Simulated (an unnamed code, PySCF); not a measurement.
The PySCF input:
```python
from pyscf import gto, scf, dft

mol = gto.M(
    atom='''
C    -1.11686068    0.91448982   -0.18267305
C    -0.00600462   -0.10553909   -0.23022074
C     1.42178445    0.38014405    0.02525684
O    -0.23004934   -1.29325109    0.38519967
H    -0.85733112    1.80854267   -0.74313154
H    -1.30269267    1.20090080    0.85824662
H    -2.06150487    0.52287621   -0.56590955
H     0.10248991   -0.34324818   -1.33571515
H     1.48797609    0.65481127    1.08373012
H     2.15372029   -0.41439145   -0.12331973
H     1.67146351    1.23495232   -0.59517657
H    -1.14724139   -1.45300350    0.66550005
''',
    basis='def2-svp',
    charge=1,
    spin=1,
    verbose=4,
)

mf = dft.UKS(mol)
mf.xc = 'r2scan'
mf.grids.atom_grid = (99, 590)
mf.grids.prune = None
mf.kernel()
```

### Question
Write the same job for the unnamed code.

### Answer
Several could match; the one computed here: 
Input for the unnamed code:
```yaml
crystal:
  periodic: [false, false, false]
  atoms:
    - {symbol: C, position_ang: [-1.11686068, 0.91448982, -0.18267305]}
    - {symbol: C, position_ang: [-0.00600462, -0.10553909, -0.23022074]}
    - {symbol: C, position_ang: [1.42178445, 0.38014405, 0.02525684]}
    - {symbol: O, position_ang: [-0.23004934, -1.29325109, 0.38519967]}
    - {symbol: H, position_ang: [-0.85733112, 1.80854267, -0.74313154]}
    - {symbol: H, position_ang: [-1.30269267, 1.20090080, 0.85824662]}
    - {symbol: H, position_ang: [-2.06150487, 0.52287621, -0.56590955]}
    - {symbol: H, position_ang: [0.10248991, -0.34324818, -1.33571515]}
    - {symbol: H, position_ang: [1.48797609, 0.65481127, 1.08373012]}
    - {symbol: H, position_ang: [2.15372029, -0.41439145, -0.12331973]}
    - {symbol: H, position_ang: [1.67146351, 1.23495232, -0.59517657]}
    - {symbol: H, position_ang: [-1.14724139, -1.45300350, 0.66550005]}
basis:
  gaussian:
    orbitals: def2-SVP
hamiltonian:
  xc: r2scan
total_charge: 1
magnetization: {spin_polarized: true, initial_magnetization: 1}
accuracy: high
```

Both were run: PySCF gave -193.738635 Eh and the unnamed code -193.738627 Eh, 0.009 mEh apart.
